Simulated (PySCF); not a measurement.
C2HF4 (SMILES F[C](F)C(F)F), doublet, geometry from GFN2-xTB. Base run: SVWN5/def2-SV(P) (PySCF).

PySCF was given this input:
```python
from pyscf import gto, scf, dft

mol = gto.Mole()
mol.atom = '''
    F     1.26069219   -1.28791003   -0.57139161
    C     0.71365251   -0.11696137   -0.25645719
    F     1.41803880    0.50283064    0.67697664
    C    -0.78105306   -0.04547881   -0.23700828
    F    -1.28149873   -0.15724681    1.02186954
    F    -1.21787451    1.14470405   -0.70291554
    H    -1.20981635   -0.84675939   -0.86005854
'''
mol.basis = 'def2-sv(p)'
mol.spin = 1
mol.verbose = 5
mol.build()

mf = dft.UKS(mol)
mf.xc = 'lda,vwn'
mf.kernel()
```

Variants of this job, named by their change:

```tsv
change	E (Eh)	HOMO (eV)	dipole (D)	<S^2>	core-seconds (rough)
base	-472.53175	-5.26	1.26	0.751	6
functional = b3lyp5	-475.54881	-6.64	1.36	0.753	10
functional = pbe0; dispersion = d3bj	-475.27820	-7.12	1.40	0.753	10
functional = b3lyp; dispersion = d3zero	-475.73698	-6.74	1.36	0.753	10
functional = lc_wpbe	-475.47906	-9.98	1.43	0.753	30
functional = blyp; dispersion = d3bjm	-475.68855	-5.03	1.20	0.752	10
functional = o3lyp	-475.58720	-6.04	1.30	0.753	10
functional = wb97x_v	-475.58263	-9.46	1.41	0.753	200
functional = m06l	-475.67170	-5.63	1.36	0.753	20
functional = camb3lyp	-475.60935	-8.53	1.41	0.753	20
functional = revpbe	-475.58505	-5.14	1.20	0.752	10
functional = mn12l	-475.41453	-5.89	1.48	0.755	20
functional = b97-1	-475.60846	-6.66	1.37	0.753	10
```

Totals shift with the method and basis; they matter in differences.

Open shells are given as the SCF converged; they aren't shown to be the lowest states, and a large step between rows can be another state.
